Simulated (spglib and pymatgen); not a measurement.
Space group R-3m, hexagonal axes (No. 166); a = 4.3014 Å, b = 4.3014 Å, c = 20.7314 Å, α = 90.00°, β = 90.00°, γ = 120.00°

| atom | site | symmetry | x | y | z |
|---|---|---|---|---|---|
| Na | 3b | -3m | 0.0000 | 0.0000 | 0.5000 |
| Ce | 3a | -3m | 0.0000 | 0.0000 | 0.0000 |
| Se | 6c | 3m | 0.0000 | 0.0000 | 0.2541 |

In the conventional cell, repeated periodically, the Ce atom at (0.0000, 0.0000, 0.0000) of the first cell is replaced by Sc; no atom relaxes.

Task: Give the symmetry of the changed crystal and its independent sites.

Result: Trigonal, point group -3m (order 12, from 12), Pearson symbol hP12. Sites in one of the equivalent settings:

Space group P-3m1 (No. 164); a = b = 4.3014 Å, c = 20.7314 Å, α = β = 90.00°, γ = 120.00°

```csv
atom,site,symmetry,x,y,z
Na,2d,3m.,0.3333,0.6667,0.1667
Sc,1a,-3m.,0.0000,0.0000,0.0000
Se,2c,3m.,0.0000,0.0000,0.2541
Se,2d,3m.,0.6667,0.3333,0.0793
Ce,2d,3m.,0.6667,0.3333,0.3333
Na,1b,-3m.,0.0000,0.0000,0.5000
Se,2d,3m.,0.3333,0.6667,0.4126
```

Structure: Materials Project mp-999491, relaxed with DFT. Analysis: spglib and pymatgen, 0.01 Å.
